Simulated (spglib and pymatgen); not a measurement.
Fe₂₅Mo₄: a form to analyse

Fe$_{25}$Mo$_{4}$: cubic, a = 8.8467 Å, b = 8.8467 Å, c = 8.8467 Å, α = 90.00°, β = 90.00°, γ = 90.00°.

### Question
Give the spacings of the planes (212) and (-1 2 1) and the angle between them.

### Answer
d(212) = 2.949 Å, d(-1 2 1) = 3.612 Å, angle between normals 74.2°; both lie in the zone [-3 -4 5].

### Question
Compute d for (130) and (0 -1 3) and their interplanar angle.

### Answer
d(130) = 2.798 Å, d(0 -1 3) = 2.798 Å, angle between normals 107.5°; both lie in the zone [9 -3 -1].

### Question
Compute d for (010) and (0 -2 3) and their interplanar angle.

### Answer
d(010) = 8.847 Å, d(0 -2 3) = 2.454 Å, angle between normals 123.7°; both lie in the zone [100].

The structure is the DFT-relaxed one (GGA, GGA+U or r2SCAN) of Materials Project entry mp-1193426. Worked out with spglib and pymatgen to 0.01 Å.
